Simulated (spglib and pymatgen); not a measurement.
```
SrCuSi
1.0
    4.08961     0.00000     0.00000
   -2.04480     3.54171     0.00000
    0.00000     0.00000     4.66786
Sr Si Cu
1 1 1
Direct
  0.00000   0.00000   0.00000
  0.66667   0.33333   0.50000
  0.33333   0.66667   0.50000
```

### Question
Compute the reciprocal basis b1, b2, b3 (a_i·b_j = 2π δ_ij).

### Answer
rows in 1/Å:
```
1.5364  0.8870  0.0000
0.0000  1.7741  0.0000
0.0000  0.0000  1.3461
```

Zone volume 3.669 Å⁻³.

### Question
Reduce the Γ-centred 9×9×7 Monkhorst–Pack mesh by symmetry and time reversal: how many points are left?

### Answer
48 of 567.

### Question
Which high-symmetry points and path would a band plot use?

### Answer
This is not unique; one that fits is the path of Hinuma et al. (seekpath, lattice type hP2): Γ–M, M–K, K–Γ, Γ–A, A–L, L–H, H–A, L–M, H–K.

```csv
point,k1,k2,k3
Γ,0.0000,0.0000,0.0000
M,0.5000,0.0000,0.0000
K,0.3333,0.3333,0.0000
A,0.0000,0.0000,0.5000
L,0.5000,0.0000,0.5000
H,0.3333,0.3333,0.5000
```

Coordinates from mp-1218268 of the Materials Project (computed, not measured). By spglib and pymatgen, symprec 0.01 Å.
